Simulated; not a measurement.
Species: C2H2Cl2 (charge 0, singlet). SMILES: C=C(Cl)Cl
Structure (B3LYP-D3(BJ)/def2-TZVP minimum search):
```
C
C 1 1.3223
H 2 1.0798 1 120.43
H 2 1.0798 3 119.14 1 -180.00
Cl 1 1.7316 2 122.87 3 0.00
Cl 1 1.7316 2 122.87 3 -180.00
```
Charge 0, spin multiplicity 1.

Quantity: size of the dipole moment, in D. Conventions: non-relativistic; no dispersion term unless named; LANL2DZ with its own core potentials from Na on; 6-31G* and kin with 6d, 5d where marked; 6-311+G** with 5d, 6d on Na to Ar; no spin-orbit coupling. First-principles rows: single points at B3LYP-D3(BJ) geometries.

Measured values: NIST CCCBDB, as tabulated in the package chemicals; dipoles are vibrational averages. 

Value to compare with, the measured value: 1.34 D.

| level | program | size of the dipole moment (D) | error |
|---|---|---|---|
| B3LYP/STO-3G | unnamed code | 1.76 | 0.42 |
| B3LYP/3-21G | unnamed code | 1.77 | 0.43 |
| B3LYP/LANL2DZ | unnamed code | 1.69 | 0.35 |
| B3LYP/6-31G | unnamed code | 1.73 | 0.39 |
| B3LYP/6-31G* | unnamed code | 1.47 | 0.13 |
| B3LYP/6-31+G* | unnamed code | 1.47 | 0.13 |
| B3LYP/6-31G** | unnamed code | 1.47 | 0.13 |
| B3LYP/def2-SVP | unnamed code | 1.14 | -0.20 |
| B3LYP/cc-pVDZ | unnamed code | 1.27 | -0.07 |
| B3LYP/6-311+G** | unnamed code | 1.42 | 0.08 |

8 of the 10 habitual levels lie above the measured value; their mean absolute error is 0.23 D, the median 0.17.

The sets are all those run for this method; left out are runs that failed, that the program found above a lower state of the same kind, or whose <S^2> lies over 0.5 above the pure value.
